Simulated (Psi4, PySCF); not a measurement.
The PySCF input:
```python
from pyscf import gto, scf, dft

mol = gto.M(
    atom='''
C    -0.423590    0.042112    0.186535
C     0.745887   -0.074154   -0.328464
H    -0.658299    0.735277    0.982251
H    -1.275481   -0.543026   -0.130677
''',
    basis='sto-3g',
    charge=0,
    spin=0,
    verbose=4,
)

mf = dft.RKS(mol)
mf.xc = 'bhandhlyp'
mf.grids.atom_grid = (99, 590)
mf.grids.prune = None
mf.kernel()
```

Q: Give the equivalent Psi4 input.

A: Several could match; the one computed here: 
```
memory 2 GB

molecule mol {
0 1
  C    -0.423590    0.042112    0.186535
  C     0.745887   -0.074154   -0.328464
  H    -0.658299    0.735277    0.982251
  H    -1.275481   -0.543026   -0.130677
}

set basis sto-3g
set reference rks
set scf_type pk
set puream true
set d_convergence 1e-8
set dft_radial_points 99
set dft_spherical_points 590

energy('bhhlyp')
print_variables()
```

Both were run: PySCF gave -76.228934 Eh and Psi4 -76.228934 Eh, 0.000 mEh apart.
